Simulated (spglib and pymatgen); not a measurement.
Simulated powder pattern, Co Kα, λ = 1.79026 Å (kinematic, ideal powder, no thermal factors, no anomalous dispersion; the 14 strongest lines at most, above 1 %, up to 2θ = 90°):

| 2θ (°) | I/Imax (%) |
|---|---|
| 17.09 | 100 |
| 34.58 | 13 |
| 50.61 | 3.6 |
| 52.96 | 2.7 |
| 56.89 | 2.3 |
| 68.31 | 1.1 |

Task: Which structure gives this pattern?
A) C, C2/m (No. 12), a = 4.2635 Å, b = 2.4741 Å, c = 3.7381 Å, α = γ = 90.00°, β = 93.99°
B) C, P6/mmm (No. 191), a = b = 2.4560 Å, c = 3.6597 Å, α = β = 90.00°, γ = 120.00°
C) C, P6/mmm (No. 191), a = b = 2.4680 Å, c = 19.9983 Å, α = β = 90.00°, γ = 120.00°
D) C, P6₃/mmc (No. 194), a = b = 2.4557 Å, c = 12.0458 Å, α = β = 90.00°, γ = 120.00°

Result: D, C, P6₃/mmc (No. 194), a = b = 2.4557 Å, c = 12.0458 Å, α = β = 90.00°, γ = 120.00°

Other candidates: C, DFT-relaxed, Materials Project mp-1040425; C, DFT-relaxed, Materials Project mp-568806; C, DFT-relaxed, Materials Project mp-632329.

Structure: Materials Project mp-997182, relaxed with DFT. (spglib and pymatgen; tolerance 0.01 Å.)
